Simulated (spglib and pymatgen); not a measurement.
NdZn3 in Pnma

Space group Pnma (No. 62); a = 6.727 Å, b = 4.495 Å, c = 10.197 Å, α = 90.00°, β = 90.00°, γ = 90.00°

```
atom  site  symmetry       x       y       z
----  ----  --------  ------  ------  ------
Nd      4c       .m.  0.2183  0.2500  0.6554
Zn      4c       .m.  0.4658  0.2500  0.3919
Zn      4c       .m.  0.0905  0.2500  0.3524
Zn      4c       .m.  0.2259  0.7500  0.4532
```

All Nd atoms are moved by 0.15 Å along [010], the rest is kept.

Which space group has the crystal after this change?

Orthorhombic, point group mm2 (order 4, from 8), Pearson symbol oP16. Sites in one of the equivalent settings:

Space group Pna2₁ (No. 33); a = 6.7271 Å, b = 10.1969 Å, c = 4.4954 Å, α = β = γ = 90.00°

```csv
atom,site,symmetry,x,y,z
Nd,4a,1,0.2183,0.6554,0.2166
Zn,4a,1,0.4658,0.3919,0.2500
Zn,4a,1,0.0905,0.3524,0.2500
Zn,4a,1,0.2259,0.4532,0.7500
```

Structure: Materials Project mp-1105669, relaxed with DFT. Analysis: spglib and pymatgen, 0.01 Å.
